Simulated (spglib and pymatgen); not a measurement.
```cif
data_As4Ba2Ni4
_chemical_formula_sum 'Ba2 Ni4 As4'
_space_group_name_H-M_alt 'I4/mmm'
_space_group_IT_number 139
_space_group_name_Hall '-I 4 2'
_cell_length_a 4.10404
_cell_length_b 4.10404
_cell_length_c 11.96902
_cell_angle_alpha 90.000
_cell_angle_beta 90.000
_cell_angle_gamma 90.000
loop_
_atom_site_label
_atom_site_type_symbol
_atom_site_symmetry_multiplicity
_atom_site_Wyckoff_symbol
_atom_site_fract_x
_atom_site_fract_y
_atom_site_fract_z
_atom_site_occupancy
Ba1 Ba 2 a 0.00000 0.00000 0.00000 1
Ni1 Ni 4 d 0.00000 0.50000 0.25000 1
As1 As 4 e 0.00000 0.00000 0.34376 1
```

### Question
Do the factor-group analysis of the Γ-point phonons.

### Answer
Point group 4/mmm, 5 atoms in the primitive cell, 15 modes. Γ = A1g + B1g + 2Eg + 3A2u + 3Eu. Acoustic: A2u + Eu. IR active: 2A2u + 2Eu. Raman active: A1g + B1g + 2Eg. Silent: none. (Labels as in phonopy's character tables, standard setting.)

### Question
Can this crystal be polar, piezoelectric or chiral, and how many independent tensor components has it?

### Answer
```
Quantity                                                                               Result
------------------------  -------------------------------------------------------------------
Point group                                                                             4/mmm
Centre of inversion                                                                       yes
Chiral (Sohncke) group                                                                     no
Spontaneous polarisation                                                            forbidden
Dielectric tensor                                       2 independent; non-zero ε11, ε22, ε33
Piezoelectric tensor                                                                 all zero
Elastic tensor            6 independent; non-zero C11, C12, C13, C22, C23, C33, C44, C55, C66
```

(Cartesian frame: a along x, b in the xy plane; Voigt indices.)

Structure: Materials Project mp-568280, relaxed with DFT. Worked out with spglib and pymatgen to 0.01 Å.
